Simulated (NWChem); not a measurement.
```json
[
 {"": "A", "SMILES": "N#CC(F)(F)[SiH3]", "formula": "C2H3F2NSi", "geometry optimised at": "B3LYP/6-31G* (spherical d)"},
 {"": "B", "SMILES": "F[C@H]1N=C[Si@@H]1F", "formula": "C2H3F2NSi", "geometry optimised at": "B3LYP/6-31G* (spherical d)"},
 {"": "C", "SMILES": "C1[SiH2]C[SiH2]1", "formula": "C2H8Si2", "geometry optimised at": "B3LYP/6-31G* (spherical d)"},
 {"": "D", "SMILES": "C1C[SiH2][SiH2]1", "formula": "C2H8Si2", "geometry optimised at": "B3LYP/6-31G* (spherical d)"}
]
```

Question: Rank by dipole moment, lowest first, as NWChem gives it at r2SCAN/def2-TZVP. Flexible species stand in one conformer each, which need not be the lowest.

Answer: C (0.23 D), D (0.75 D), B (1.77 D), A (3.19 D)
